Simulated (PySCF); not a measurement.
Gas-phase reaction: 2 ethylsilane → CH3SiH3 + (CH3)3SiH

Method: PySCF energies plus ideal-gas RRHO corrections (1 bar). † marks an energy on the PBE0/def2-TZVP geometry and frequencies. CCSD(T) freezes the core. All species are closed-shell singlets. CCSD(T) isn't extrapolated to the basis-set limit.

PBE0/def2-SVP† gives ΔH°(298 K) = -89 kJ.

**Question.** What do CCSD(T)/def2-SVP†, ωB97X-V/def2-TZVP†, HF/def2-TZVP† give?

**Answer.** CCSD(T)/def2-SVP†: -76 kJ; ωB97X-V/def2-TZVP†: -101 kJ; HF/def2-TZVP†: -95 kJ. For scale, ΔH°(298 K) is -89 kJ at this level, -107 kJ at ωB97M-V/def2-TZVP†, and runs from -111 to 34 kJ over the 18 levels computed.
